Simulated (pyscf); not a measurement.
Thermochemistry of product channels of HC≡N + CH₃• on the doublet surface, in kcal/mol, from CCSD(T)/def2-TZVPP + ΔMP2(QZVPP) energies (ideal gas, 1 atm, RRHO with modes under 100 cm⁻¹ raised to 100, one conformer, R ln 2 for rigid chiral ones). Structures and frequencies: ωB97X-D3(BJ)/def2-SVP in PySCF. MP2 and CC: frozen core, UHF for open shells. ΔMP2 is the change of the MP2 total energy from the triple- to the quadruple-zeta basis.

```json
[
 {"products": "H₂C=C=NH + H•", "ΔE": "+33.2", "ΔH(298 K)": "+31.4", "ΔG(600 K)": "+35.9", "ΔG(900 K)": "+37.7"},
 {"products": "H₃C–C•=NH", "ΔE": "(withheld)", "ΔH(298 K)": "-7.0", "ΔG(600 K)": "+11.5", "ΔG(900 K)": "+21.0"},
 {"products": "[HC–N=CH₂] [singlet] + H•", "ΔE": "+63.4", "ΔH(298 K)": "+61.2", "ΔG(600 K)": "+65.7", "ΔG(900 K)": "+67.6"},
 {"products": "•C≡N + CH₄", "ΔE": "+21.2", "ΔH(298 K)": "+23.2", "ΔG(600 K)": "+24.6", "ΔG(900 K)": "+25.9"},
 {"products": "•HC=NH + CH₂ [triplet]", "ΔE": "+94.0", "ΔH(298 K)": "+92.3", "ΔG(600 K)": "+88.4", "ΔG(900 K)": "+86.6"},
 {"products": "H₃C–CH=N•", "ΔE": "-21.3", "ΔH(298 K)": "-17.3", "ΔG(600 K)": "+1.5", "ΔG(900 K)": "+11.4"},
 {"products": "C⁻≡NH⁺ + H• + CH₂ [triplet]", "ΔE": "+131.1", "ΔH(298 K)": "+124.6", "ΔG(600 K)": "+107.3", "ΔG(900 K)": "(withheld)"}
]
```

**Question.** Some entries are withheld; supply them.

**Answer.** 
- H₃C–C•=NH, ΔE: -10.8
- C⁻≡NH⁺ + H• + CH₂ [triplet], ΔG(900 K): +98.0

The channel to H₃C–CH=N• turns unfavourable between 298 and 1200 K (ΔG from -8.1 kcal/mol to +21.1 kcal/mol).

These are energies of the channels, which say nothing of barriers. H₂C=C=NH lies 26.0 kcal/mol over its isomer H₃C–C≡N, and others may lie lower still (electronic energy, ωB97M-D3(BJ)). [HC–N=CH₂] [singlet] lies 57.8 kcal/mol over its isomer H₃C–C≡N, and others may lie lower still (electronic energy, ωB97M-D3(BJ)). The CCSD(T) − MP2 part came from the unnamed code, without density fitting, on the same reference. An open-shell T1 diagnostic exceeds 0.045. A UHF reference is spin-contaminated (<S²> up to 1.14), which harms MP2 most.
